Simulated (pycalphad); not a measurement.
Source of the numbers: pycalphad with the COST 507 light-alloy database (1999); pressure 1 atm. The data set is of 1999 and partly superseded. Diffusion is slow at the low end, where real alloys seldom reach equilibrium.

Molar enthalpy of Cu-1.96Ni (at.%) in equilibrium (SER reference):

| T (K) | H (kJ/mol) | phases |
|---|---|---|
| 1950 | 61.60 | liquid |
| 1875 | 59.23 | liquid |
| 1800 | 56.86 | liquid |
| 1725 | 54.49 | liquid |
| 1650 | 52.12 | liquid |
| 1575 | 49.75 | liquid |
| 1500 | 47.39 | liquid |
| 1425 | 45.03 | liquid |
| 1400 | 44.24 | liquid |
| 1375 | 43.45 | liquid |
| 1350 | 29.27 | fcc |
| 1325 | 28.52 | fcc |
| 1275 | 27.03 | fcc |
| 1200 | 24.82 | fcc |
| 1125 | 22.63 | fcc |
| 1050 | 20.45 | fcc |
| 975 | 18.31 | fcc |
| 900 | 16.18 | fcc |
| 825 | 14.08 | fcc |
| 750 | 12.00 | fcc |
| 675 | 9.95 | fcc |
| 600 | 7.93 | fcc |
| 525 | 5.94 | fcc |

Cooling from 1375 K to 1350 K, across the freezing range, releases 14.2 kJ/mol, or 224 J/g. The slope is 31 J/(mol K) in the liquid and 30 J/(mol K) just below the solidus, where it includes any heat of precipitation. Liquidus 1370 K, solidus 1366 K. Changes were sought between steps of 25 K, so a narrower field can be missed.
